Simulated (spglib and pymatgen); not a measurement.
Space group Pnma (No. 62); a = 8.668 Å, b = 6.641 Å, c = 11.808 Å, α = 90.00°, β = 90.00°, γ = 90.00°

```json
[
 {"atom": "Cs", "site": "4c", "symmetry": ".m.", "x": "0.4909", "y": "0.2500", "z": "0.2923"},
 {"atom": "Cs", "site": "4c", "symmetry": ".m.", "x": "0.1717", "y": "0.2500", "z": "0.5855"},
 {"atom": "Re", "site": "4c", "symmetry": ".m.", "x": "0.2245", "y": "0.2500", "z": "0.9206"},
 {"atom": "O", "site": "8d", "symmetry": "1", "x": "0.2004", "y": "0.5287", "z": "0.3500"},
 {"atom": "O", "site": "4c", "symmetry": ".m.", "x": "0.0169", "y": "0.2500", "z": "0.9191"},
 {"atom": "O", "site": "4c", "symmetry": ".m.", "x": "0.2953", "y": "0.2500", "z": "0.0655"}
]
```

Compute the powder pattern for Cu Kα1 radiation (λ = 1.54056 Å).

Simulated powder pattern, Cu Kα1, λ = 1.54056 Å (kinematic, ideal powder, no thermal factors, no anomalous dispersion; the 30 strongest lines at most, above 1 %, up to 2θ = 90°):

```json
[
 {"2θ (°)": "18.16", "I/Imax (%)": "8.6", "hkl": "(102)"},
 {"2θ (°)": "18.42", "I/Imax (%)": "18", "hkl": "(111)"},
 {"2θ (°)": "20.47", "I/Imax (%)": "11", "hkl": "(200)"},
 {"2θ (°)": "21.83", "I/Imax (%)": "7.0", "hkl": "(201)"},
 {"2θ (°)": "22.59", "I/Imax (%)": "11", "hkl": "(112)"},
 {"2θ (°)": "24.51", "I/Imax (%)": "14", "hkl": "(210)"},
 {"2θ (°)": "25.47", "I/Imax (%)": "35", "hkl": "(202)"},
 {"2θ (°)": "25.66", "I/Imax (%)": "71", "hkl": "(211)"},
 {"2θ (°)": "26.30", "I/Imax (%)": "100", "hkl": "(013)"},
 {"2θ (°)": "26.83", "I/Imax (%)": "57", "hkl": "(020)"},
 {"2θ (°)": "28.85", "I/Imax (%)": "8.2", "hkl": "(212)"},
 {"2θ (°)": "30.66", "I/Imax (%)": "11", "hkl": "(203)"},
 {"2θ (°)": "33.56", "I/Imax (%)": "11", "hkl": "(213)"},
 {"2θ (°)": "34.67", "I/Imax (%)": "13", "hkl": "(311)"},
 {"2θ (°)": "34.80", "I/Imax (%)": "6.9", "hkl": "(114)"},
 {"2θ (°)": "34.85", "I/Imax (%)": "8.0", "hkl": "(221)"},
 {"2θ (°)": "36.81", "I/Imax (%)": "9.0", "hkl": "(204)"},
 {"2θ (°)": "37.33", "I/Imax (%)": "30", "hkl": "(222)"},
 {"2θ (°)": "41.18", "I/Imax (%)": "11", "hkl": "(223)"},
 {"2θ (°)": "43.91", "I/Imax (%)": "8.4", "hkl": "(410)"},
 {"2θ (°)": "46.08", "I/Imax (%)": "6.5", "hkl": "(006)"},
 {"2θ (°)": "46.67", "I/Imax (%)": "13", "hkl": "(231)"},
 {"2θ (°)": "47.06", "I/Imax (%)": "20", "hkl": "(033)"},
 {"2θ (°)": "47.88", "I/Imax (%)": "7.3", "hkl": "(403)"},
 {"2θ (°)": "49.92", "I/Imax (%)": "8.1", "hkl": "(413)"},
 {"2θ (°)": "54.13", "I/Imax (%)": "10", "hkl": "(026)"},
 {"2θ (°)": "55.28", "I/Imax (%)": "9.4", "hkl": "(040)"},
 {"2θ (°)": "55.73", "I/Imax (%)": "11", "hkl": "(423)"},
 {"2θ (°)": "58.48", "I/Imax (%)": "9.1", "hkl": "(226)"},
 {"2θ (°)": "65.55", "I/Imax (%)": "7.1", "hkl": "(416)+(317)"}
]
```

Structure: Materials Project mp-1096938, relaxed with DFT. (spglib and pymatgen; tolerance 0.01 Å.)
